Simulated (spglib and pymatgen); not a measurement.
Space group P4/mmm (No. 123); a = 3.0373 Å, b = 3.0373 Å, c = 3.6935 Å, α = 90.00°, β = 90.00°, γ = 90.00°

```csv
atom,site,symmetry,x,y,z
Cd,1a,4/mmm,0.0000,0.0000,0.0000
Pd,1d,4/mmm,0.5000,0.5000,0.5000
```

Task: Which lines does a powder of this crystal give with Cu Kα radiation (λ = 1.54184 Å)?

Result: Simulated powder pattern, Cu Kα, λ = 1.54184 Å (kinematic, ideal powder, no thermal factors, no anomalous dispersion; the 30 strongest lines at most, above 1 %, up to 2θ = 90°):

```
2θ (°)  I/Imax (%)    hkl
------  ----------  -----
38.37          100  (101)
42.07           38  (110)
49.35           12  (002)
61.01           12  (200)
66.81           18  (112)
74.42           26  (211)
82.18           10  (202)
85.01          9.4  (103)
```

Coordinates from mp-1696 of the Materials Project (computed, not measured). Worked out with spglib and pymatgen to 0.01 Å.
